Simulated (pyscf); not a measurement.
Structures and frequencies: ωB97X-D3(BJ)/def2-SVP in PySCF.

### Question
Estimate the classical barrier height and the reaction energy of HO–SiH₃ (SMILES O[SiH3]) + Br–SnH₃ (SMILES [Br][SnH3]) → H₃Si–O–SnH₃ (SMILES [SiH3][O][SnH3]) + HBr (SMILES Br) at ωB97M-D3(BJ)/def2-TZVP. The step runs on the singlet surface, breaks H–O, Br–Sn and forms O–Sn, Br–H; take the separated reactants as zero.

### Answer
ΔE‡ = 67.2 kJ/mol, ΔE = +70.2 kJ/mol. Zero-point energy shifts the barrier by -9.0 kJ/mol. It is a four-centre exchange, with an imaginary mode of 447i cm⁻¹. On the reactant side the descent ends in a complex (not fully relaxed), 22.1 kJ/mol under the separated species and 90.5 kJ/mol under the saddle at ωB97X-D3(BJ)/def2-TZVP. On the product side the descent ends in a complex, 26.8 kJ/mol under the separated species and 14.7 kJ/mol under the saddle at ωB97X-D3(BJ)/def2-TZVP. At ωB97M-D3(BJ) the saddle lies under the separated products, which points to a path from their complex (located at ωB97X-D3(BJ) alone), and parting the products costs more than the saddle. One saddle was located; it need not be the lowest between these sides. Elements up to Kr have no core potential and no relativistic terms here. Elements past Kr carry the def2 core potentials, without spin-orbit coupling.
